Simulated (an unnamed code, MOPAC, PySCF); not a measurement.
Dimer: CH4 (SMILES C) (first 5 atoms) with C3H8O (SMILES CC(C)O); geometry from B3LYP-D3(BJ)/def2-TZVP.
(charge 0, multiplicity 1):
```xyz
17

C     -0.0238     0.0860     0.2567
H      0.5508     0.9970     0.4247
H     -0.0284    -0.5165     1.1637
H     -1.0466     0.3504    -0.0104
H      0.4270    -0.4768    -0.5603
C      1.2629     0.7306     4.1921
C      0.0025    -0.0862     4.4426
C     -1.2632     0.6722     4.0897
O     -0.0044    -1.2808     3.6500
H      1.2681     1.6346     4.8048
H      1.3236     1.0212     3.1418
H      2.1589     0.1561     4.4420
H     -0.0362    -0.3639     5.5049
H     -2.1399     0.0460     4.2560
H     -1.2464     0.9684     3.0394
H     -1.3548     1.5698     4.7033
H      0.8087    -1.7680     3.8213
```

Monomers are frozen at their geometry in the pair; levels with a basis set take the counterpoise correction. Rows marked so take none.

Rows in 6-31G* carry no dispersion term and start afresh at each structure (6-31G* with six Cartesian d functions). The state that PM6 reach isn't checked.

The values were computed with the unnamed code (Gaussian basis) for Hartree–Fock, density functionals and correlated methods; MOPAC for PM6 (differences of heats of formation); PySCF for 6-31G* rows, the dispersion terms. Values without a source in brackets are computed.

**Question.** One of these levels gives -0.26 kcal/mol for the interaction energy. Which?
A. r2SCAN-D4/def2-TZVPPD
B. PM6
C. HF/6-31G* (no counterpoise)

**Answer.** C, HF/6-31G* (no counterpoise). The others give -0.81 (PM6), -1.14 (r2SCAN-D4/def2-TZVPPD)

The unnamed code is a program for electronic structure.
